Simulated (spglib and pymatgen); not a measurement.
```cif
data_Hf12Sb12
_chemical_formula_sum 'Hf12 Sb12'
_space_group_name_H-M_alt 'Cmcm'
_space_group_IT_number 63
_space_group_name_Hall '-C 2c 2'
_cell_length_a 3.78314
_cell_length_b 10.40090
_cell_length_c 13.95262
_cell_angle_alpha 90.000
_cell_angle_beta 90.000
_cell_angle_gamma 90.000
loop_
_space_group_symop_operation_xyz
  'x, y, z'
  '-x, -y, -z'
  '-x, -y, z+1/2'
  'x, y, -z+1/2'
  'x, -y, -z'
  '-x, y, z'
  '-x, y, -z+1/2'
  'x, -y, z+1/2'
  'x+1/2, y+1/2, z'
  '-x+1/2, -y+1/2, -z'
  '-x+1/2, -y+1/2, z+1/2'
  'x+1/2, y+1/2, -z+1/2'
  'x+1/2, -y+1/2, -z'
  '-x+1/2, y+1/2, z'
  '-x+1/2, y+1/2, -z+1/2'
  'x+1/2, -y+1/2, z+1/2'
loop_
_atom_site_label
_atom_site_type_symbol
_atom_site_symmetry_multiplicity
_atom_site_Wyckoff_symbol
_atom_site_fract_x
_atom_site_fract_y
_atom_site_fract_z
_atom_site_occupancy
Hf1 Hf 4 c 0.00000 0.61520 0.25000 1
Hf2 Hf 8 f 0.00000 0.07126 0.60810 1
Sb1 Sb 4 c 0.00000 0.32736 0.25000 1
Sb2 Sb 8 f 0.00000 0.64165 0.04922 1
```

How many optical modes are there at Γ, of which symmetry, and which show in IR and Raman spectra?

Point group mmm, 12 atoms in the primitive cell, 36 modes. Γ = 6Ag + 4B1g + 2B2g + 6B3g + 2Au + 6B1u + 6B2u + 4B3u. Acoustic: B1u + B2u + B3u. IR active: 5B1u + 5B2u + 3B3u. Raman active: 6Ag + 4B1g + 2B2g + 6B3g. Silent: 2Au. (Labels as in phonopy's character tables, standard setting.)

Structure: Materials Project mp-13450, relaxed with DFT. By spglib and pymatgen, symprec 0.01 Å.
